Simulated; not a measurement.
**By hand: energy of the free C(0001) layer (cell A) over C (diamond, Fd-3m)**

Consider the energy of the free C(0001) layer (cell A) over C (diamond, Fd-3m). Reaction: 2 C (diamond) → cell A. A negative value means that the right-hand side lies lower. The value is per atom of the right-hand side.

A: a layer of C (graphite, P6₃/mmc), 2 atoms, hexagonal cell of 2.46 Å (5.3 Å²), symmetry P6/mmm, 0.0 Å thick under 16 Å of vacuum, in-plane vectors held at the crystal's; planes from bottom to top: C2, all atoms in one plane; all atoms within 0.5 Å of the crystal's sites, so no reconstruction; spin state with PBE: run without spin.

Setting: static, neutral cells (PAW) whose structures rest at the PBE+D3(BJ) level. The program runs with its PAW set soft_1. Other levels take these structures. The lattices are those relaxed with PBE+D3(BJ), so at other levels the solids can be strained, which adds to the spread.

Total energies of the cells in eV, at zero smearing width. They compare only within one column; the weights balance every element.

```
cell              atoms  weight  PBE+D3(BJ)        RPBE
----------------  -----  ------  ----------  ----------
A: C(0001) layer      2      +1  -502.06343  -504.50807
C (diamond)           2      −1  -501.99823  -504.08637
```

PBE+D3(BJ): (-502.06343) − (-501.99823) = -0.065 eV; dividing by 2 atoms gives -33 meV/atom.

RPBE: (-504.50807) − (-504.08637) = -0.422 eV; dividing by 2 atoms gives -211 meV/atom.
